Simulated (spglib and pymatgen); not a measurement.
## Ti₃Zn: a form to analyse

A powder of Ti₃Zn is tetragonal.

Simulated powder pattern, Cu Kα, λ = 1.54184 Å (kinematic, ideal powder, no thermal factors, no anomalous dispersion; the 18 strongest lines at most, above 1 %, up to 2θ = 90°):

| 2θ (°) | I/Imax (%) |
|---|---|
| 21.20 | 1.4 |
| 25.04 | 3.8 |
| 32.24 | 1.1 |
| 38.91 | 100 |
| 39.59 | 1.3 |
| 43.17 | 18 |
| 46.24 | 30 |
| 53.30 | 1.1 |
| 65.10 | 19 |
| 67.46 | 8.5 |
| 76.30 | 12 |
| 80.71 | 20 |
| 83.53 | 8.9 |

Question: Index the lines and give the lattice centring and cell parameters.

Answer: Centring I, a = b = 3.9266 Å, c = 8.3828 Å, α = β = γ = 90.00°. Lines: 21.20° (002), 25.04° (101), 32.24° (110), 38.91° (112), 39.59° (103), 43.17° (004), 46.24° (200), 53.30° (211), 65.10° (204), 67.46° (220), 76.30° (116), 80.71° (312), 83.53° (224). The structure behind the pattern has space group I4/mmm (No. 139); the lines alone need not fix it.

The structure is the DFT-relaxed one (GGA, GGA+U or r2SCAN) of Materials Project entry mp-1187474. Worked out with spglib and pymatgen to 0.01 Å.
